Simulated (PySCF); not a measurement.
Gas-phase reaction: 2 AlHCl₂ + Al₂O + O₃ ⇌ 4 AlOCl + H₂

Computed with PySCF and rigid-rotor harmonic-oscillator thermochemistry at 1 bar. † marks an energy on the PBE0/def2-TZVP geometry and frequencies; other levels use their own. 6-31G* has spherical d functions here. All species are closed-shell singlets. B3LYP is the form with VWN-RPA correlation. AlHCl₂: computed as isolated molecules; such fragments, hydroxides, amides, oligomers or adducts are transient or little studied in the gas. Strong static correlation: O₃.

LDA/def2-TZVP† gives ΔH°(298 K) = -147 kJ.

Problem. What do ωB97M-V/def2-TZVP†, B3LYP/6-31G*, PBE0/def2-TZVP give?

Solution. ωB97M-V/def2-TZVP†: -179 kJ; B3LYP/6-31G*: -127 kJ; PBE0/def2-TZVP: -161 kJ. For scale, ΔH°(298 K) is -147 kJ at this level, -179 kJ at ωB97M-V/def2-TZVP†, and runs from -668 to -68 kJ over the 20 levels computed.
